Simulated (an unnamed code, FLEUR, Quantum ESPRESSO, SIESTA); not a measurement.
LuPt₃ (P1, 4 atoms in the cell) computed with different codes at matched settings

Self-consistent single point.

```
LuPt3
1.0
    4.04579     0.00000     0.00000
    0.00000     4.04579     0.00000
    0.00000     0.00000     4.04579
Lu Pt
1 3
Direct
  0.01434   0.98671   0.02082
  0.96532   0.49907   0.51282
  0.49506   0.00942   0.47420
  0.52528   0.50479   0.99216
```

All programs got the same cell, k-point mesh and kind of occupations (in the unnamed code's words: kpoints.mp_grid.grid = 5 5 5; scf.occupations.method = fermi_dirac; scf.occupations.width = 0.01 Ry); potentials, basis and cutoffs are each program's usual ones.

```csv
code,model,pressure (GPa),largest force (eV/Å),cutoff
SIESTA,"GGA PBEsol, numerical atomic orbitals DZP, PseudoDojo PBEsol standard norm-conserving potentials (rewritten from UPF to PSML)",0.62,2.042,grid 300 Ry
unnamed code,"PBEsol, PAW files made with PBE",0.69,1.776,30.9 Ry
FLEUR,"PBEsol, all-electron FLAPW (FLEUR), scalar-relativistic valence",–,1.796,Kmax 4.3 1/bohr
Quantum ESPRESSO,"PBEsol, PSlibrary ultrasoft (PBE) pseudopotentials",-0.94,1.939,50 Ry
```

Size of the force on each atom (eV/Å): Sizes of forces hide their directions.

```
code                Lu1    Pt2    Pt3    Pt4
----------------  -----  -----  -----  -----
SIESTA            1.274  2.042  1.488  1.727
unnamed           1.251  1.776  1.374  1.502
FLEUR             1.272  1.796  1.396  1.523
Quantum ESPRESSO  1.140  1.939  1.307  1.557
```

A dash marks a value that a program does not give, or that is left out as unsure.

The spread over the programs that give each value: pressure within 1.63 GPa; largest force within 0.266 eV/Å.

The starting cell comes from a database of computed structures (which also holds hypothetical and non-ambient phases and stackings), without a prior relaxation at this level. Its atoms were displaced at random from the sites of space group no. 221. On the unnamed code's run: Spin-orbit coupling is off. Spin polarisation is off. In the base run, forces exceed 1 eV/Å.

Question: Why do the programs differ, and what cannot be compared?

Answer: Differences of this kind can come from the potentials, where these differ, and from what each basis and cutoff leave unconverged. The valence holds different numbers of electrons (SIESTA 79, the unnamed code 79, FLEUR 73, Quantum ESPRESSO 41). The zero of total energies and Fermi levels follows the potentials and each program's conventions, so they are not compared here. SIESTA uses small atom-centred bases, whose incompleteness enters pressures, forces and empty levels differently from a plane-wave cutoff. FLEUR treats all electrons, but the usual bases taken here (sphere radii, linearisation, local orbitals, empty states) were not tested for convergence, so the values are no reference for the others. The unnamed code's pressure is given at a fixed set of plane waves, as the other plane-wave codes print theirs; with its correction for the finite basis it is 0.77 GPa. The unnamed code's smearing width was typed in Ry to four decimals, so it matches the others to a few per cent.

Left out of this page: ABINIT (stopped by limits of time or memory); CP2K (unsound by tests on forces, stress, charge or solver warnings); Elk (not drawn, or without a comparable value).

Keys are those of the unnamed code.
